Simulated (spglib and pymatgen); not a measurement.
**Rb2Si2Se5 in C2/c**

Space group C2/c (No. 15); a = 16.0557 Å, b = 16.0848 Å, c = 9.4316 Å, α = γ = 90.00°, β = 105.16°

```tsv
atom	site	symmetry	x	y	z
Rb	8f	1	0.3443	0.3658	0.1217
Rb	8f	1	0.3671	0.0762	0.3753
Si	8f	1	0.0652	0.2960	0.1151
Si	8f	1	0.1028	0.1308	0.3990
Se	8f	1	0.0395	0.2163	0.5389
Se	8f	1	0.1702	0.2152	0.2632
Se	4e	2	0.0000	0.3823	0.2500
Se	8f	1	0.3796	0.1257	0.0261
Se	8f	1	0.2009	0.0566	0.5493
Se	4e	2	0.0000	0.0473	0.2500
```

Decompose the zone-centre vibrations into irreducible representations and say which are IR or Raman active.

Point group 2/m, 36 atoms in the primitive cell, 108 modes. Γ = 26Ag + 28Bg + 26Au + 28Bu. Acoustic: Au + 2Bu. IR active: 25Au + 26Bu. Raman active: 26Ag + 28Bg. Silent: none. (Labels as in phonopy's character tables, standard setting.)

The structure is the DFT-relaxed one (GGA, GGA+U or r2SCAN) of Materials Project entry mp-1209497. (spglib and pymatgen; tolerance 0.01 Å.)
